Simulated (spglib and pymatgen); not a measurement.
Data:

```yaml
crystal:
  lattice:
    - [0.00000, 5.59537, 5.59537]
    - [5.59537, 0.00000, 5.59537]
    - [5.59537, 5.59537, 0.00000]
  atoms:
    - { symbol: Nb, position: [0.95142, 0.95142, 0.54858] }
    - { symbol: Nb, position: [0.70142, 0.70142, 0.29858] }
    - { symbol: Nb, position: [0.54858, 0.54858, 0.95142] }
    - { symbol: Nb, position: [0.29858, 0.29858, 0.70142] }
    - { symbol: Nb, position: [0.54858, 0.95142, 0.95142] }
    - { symbol: Nb, position: [0.29858, 0.70142, 0.70142] }
    - { symbol: Nb, position: [0.95142, 0.54858, 0.54858] }
    - { symbol: Nb, position: [0.70142, 0.29858, 0.29858] }
    - { symbol: Nb, position: [0.95142, 0.54858, 0.95142] }
    - { symbol: Nb, position: [0.70142, 0.29858, 0.70142] }
    - { symbol: Nb, position: [0.54858, 0.95142, 0.54858] }
    - { symbol: Nb, position: [0.29858, 0.70142, 0.29858] }
    - { symbol: Co, position: [0.91739, 0.24783, 0.91739] }
    - { symbol: Co, position: [0.33261, 0.33261, 0.33261] }
    - { symbol: Co, position: [0.24783, 0.91739, 0.91739] }
    - { symbol: Co, position: [0.33261, 0.33261, 0.00217] }
    - { symbol: Co, position: [0.91739, 0.91739, 0.24783] }
    - { symbol: Co, position: [0.00217, 0.33261, 0.33261] }
    - { symbol: Co, position: [0.91739, 0.91739, 0.91739] }
    - { symbol: Co, position: [0.33261, 0.00217, 0.33261] }
    - { symbol: Si, position: [0.12500, 0.62500, 0.12500] }
    - { symbol: Si, position: [0.12500, 0.12500, 0.12500] }
    - { symbol: Si, position: [0.62500, 0.12500, 0.12500] }
    - { symbol: Si, position: [0.12500, 0.12500, 0.62500] }
```

**Question.** Determine the space group and list the independent atoms.

**Answer.** Cubic, point group m-3m, Pearson symbol cF96; the primitive cell holds 24 atoms. Sites, in one of the equivalent choices of origin:

Space group Fd-3m, origin choice 1 (No. 227); a = b = c = 11.1907 Å, α = β = γ = 90.00°

```json
[
 {"atom": "Nb", "site": "48f", "symmetry": "2.mm", "x": "0.0000", "y": "0.0000", "z": "0.2014"},
 {"atom": "Co", "site": "32e", "symmetry": ".3m", "x": "0.4174", "y": "0.4174", "z": "0.4174"},
 {"atom": "Si", "site": "16d", "symmetry": ".-3m", "x": "0.6250", "y": "0.6250", "z": "0.6250"}
]
```

The structure is the DFT-relaxed one (GGA, GGA+U or r2SCAN) of Materials Project entry mp-505627. (spglib and pymatgen; tolerance 0.01 Å.)
